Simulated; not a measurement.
Unnamed-code run on a sheet of Sn (2 atoms in the cell): self-consistent single point

Method of the run: PBEsol, default PAW files made with PBE (plane waves; the unnamed code).

The input file:

Input for the unnamed code:
```yaml
# Sn
crystal:
  lattice:
    - [4.572362, 0.000000, 0.000000]
    - [-2.286181, 3.959781, 0.000000]
    - [0.000000, 0.000000, 14.000000]
  atoms:
    - { symbol: Sn, position: [-0.001091, -0.026192, 0.500517] }
    - { symbol: Sn, position: [0.667758, 0.359525, 0.499483] }
basis:
  ecutwfc: 420.0 eV
kpoints:
  mp_grid: { grid: [11, 11, 1] }
hamiltonian:
  xc: pbesol
  pseudopotentials: { kind: paw }
scf:
  occupations: { method: cold, width: 0.1 eV }
output:
  forces: true
  eigenvalues: true
  stress: true
```

Output (repeated stretches shortened):

```
WARN dft: RAYON_NUM_THREADS=1 ignored (pool sized by the plan → 1); use --threads N
Pseudopotentials: kind: paw
Pseudopotential: Sn, paw, valence charge 14
Crystal: 2 atoms, lattice volume = 253.478 Å³
Basis set: ecut = 420 eV, 4985 PW (Γ), exchange–correlation on 64×64×192 points (8 copies of the dense FFT grid, shifted against one another)
Bands: 18, of which v1, the nominal top of the filled ones, is band 14 counted from 1 (13 counted from 0)
Symmetry: 2 space group operations
Space group: P-1 (ITA 2), of the structure as read, at distance tolerance 6.3e-5 Å
k-points: 61 of 121
PAW frozen core: Sn, regenerated for the run's functional, and the local potential with it
Initial density: superposition of atomic densities (neutral atoms: chi_scale 0, normalization atom), corrected by the library's trained network
Initial wavefunctions: pseudopotential atomic-orbital guess
Eigensolver: davidson
Functional: x = pbesol(κ = 0.804, μ = 0.12345679012345678), c = pbesol(β = 0.046)
SCF iter   1: F=—  HF=-11897.735516 eV  |F-HF|=—  |Δ(HF+E_count)|=         —  Δρ=1.62e-3  dr2=9.37e-3  ethr=1.77e-3  ⟨swp⟩=8.1  Hψ=6727  notcnv=0
all-band conjugate gradients solve this SCF's bands
preconditioner: auto → LDOS
SCF iter   2: F=—  HF=-11897.739508 eV  |F-HF|=—  |Δ(HF+E_count)|=   3.99e-3  S|Δr|=    0.00e0  Δρ=1.13e-3  dr2=3.27e-3  ethr=3.35e-5  ⟨swp⟩=2.0  Hψ=2686  notcnv=0
preconditioner: auto → Resta (q_TF=auto, 1.890 Å⁻¹)
SCF iter   3: F=—  HF=-11897.737645 eV  |F-HF|=—  |Δ(HF+E_count)|=   1.86e-3  S|Δr|=    0.00e0  Δρ=1.65e-4  dr2=1.19e-4  ethr=1.17e-5  ⟨swp⟩=2.0  Hψ=2104  notcnv=0
SCF iter   4: F=—  HF=-11897.737860 eV  |F-HF|=—  |Δ(HF+E_count)|=   2.16e-4  S|Δr|=    0.00e0  Δρ=4.05e-5  dr2=5.02e-6  ethr=4.24e-7  ⟨swp⟩=2.0  Hψ=1345  notcnv=0
SCF iter   5: F=—  HF=-11897.737906 eV  |F-HF|=—  |Δ(HF+E_count)|=   4.59e-5  S|Δr|=    0.00e0  Δρ=6.85e-6  dr2=1.96e-7  ethr=1.79e-8  ⟨swp⟩=3.0  Hψ=2105  notcnv=0
SCF iter   6: F=-11897.737906 eV  HF=-11897.737906 eV  |F-HF|=1.09e-8  |Δ(HF+E_count)|=   2.01e-7  S|Δr|=    0.00e0  Δρ=1.73e-6  dr2=1.22e-8  ethr=3.57e-10  ⟨swp⟩=8.9  Hψ=6029  notcnv=0
SCF 1 converged in 6 iterations: F = -11897.737906 eV  dr2 = 1.22e-8
SCF converged after 6 iterations
Stability not checked (fill_not_monotonic)
Free energy (F): -11897.737906 eV
Harris-Foulkes:  -11897.737906 eV  (|F-HF|=1.09e-8)
Internal energy: -11897.737489 eV  (E = F + TS)
E sigma→0 (E₀):  -11897.737767 eV
Entropy (-TS):   -0.000418 eV (-0.209 meV/atom)
Fermi energy:    -1.149497 eV
--- Per-component energies (eV) ---
  E_band       = -505.746693
  E_kinetic    = 376.485489
  E_local      = -8788.247054  (includes V_loc(G=0)·N_el)
  E_nonlocal   = -60.180981
  E_hartree    = 4436.259435
  E_xc         = -757.187962
  E_vxc        = -192.331126  (∫ρ·V_xc dr)
  E_paw        = -8132.947256  (= ΣΔE_a)
  E_vpaw       = -713.997259  (= ΣTr[D̂ρ^β])
  E_aug_tail   = -0.000001  (compensation charges beyond the density's cutoff)
  E_ewald      = 1027.511160
  E_core_change = 0.569680  (= ΣΔE_core)
  E_smearing   = -0.000418  (= −TS)
  E_closure    = -0.000000  (closes the sum)
  Σ components = -11897.737906   (vs F -11897.737906, Δ=0.00e0)
--- Forces (eV/Å), atoms counted from 1 ---
  atom   1  Sn    -0.83355262     3.21252291     0.04238490
  atom   2  Sn     0.83355262    -3.21252291    -0.04238490
  max |Σ_I F_I| component: 0.00e0 eV/Å
--- Stress (GPa, compression-positive) ---
        0.104405       0.834938      -0.007626
        0.834938       4.288949       0.029393
       -0.007626       0.029393       0.000426
  P = ⅓ Tr σ = 1.4646 GPa (14.646 kbar)
  The stress holds the Pulay correction. Without it, at fixed plane waves, as pw.x and ABINIT print it: P = 1.4554 GPa
--- Band table (eV; the first three rows and the last of 61) ---
  k-point 0: bands = ["-23.4869", "-23.1511", "-23.0968", "-22.9834", "-22.9686", "-22.9215", "-22.7928", "-22.7846", "-22.6477", "-22.5832", "-11.5790", "-3.5087", "-2.9232", "-2.2183", "-1.5820", "0.9912", "2.0515", "2.5850"]
  k-point 1: bands = ["-23.5028", "-23.1591", "-23.1464", "-23.0144", "-22.9278", "-22.8707", "-22.7836", "-22.7791", "-22.6529", "-22.5737", "-11.5020", "-3.9936", "-3.4255", "-1.9604", "-1.1231", "1.3695", "2.0966", "2.5121"]
  k-point 2: bands = ["-23.5423", "-23.2610", "-23.1329", "-23.0122", "-22.9416", "-22.7845", "-22.7669", "-22.7407", "-22.6674", "-22.5446", "-11.2704", "-5.3272", "-3.1799", "-2.4666", "-0.2713", "2.1047", "2.3597", "2.3988"]
  k-point 60: bands = ["-23.5876", "-23.3817", "-23.1196", "-23.0143", "-22.9207", "-22.8071", "-22.7797", "-22.6675", "-22.5785", "-22.5053", "-10.2331", "-7.6753", "-3.9425", "-2.0951", "-0.1013", "0.2737", "3.6647", "4.1935"]
```

The run converged in 6 iterations.

The starting cell was generated: these elements placed on a structure prototype, without a prior relaxation; it need not be a known phase or ordering of this composition. Its atoms were displaced at random. Forces in this geometry exceed 1 eV/Å.
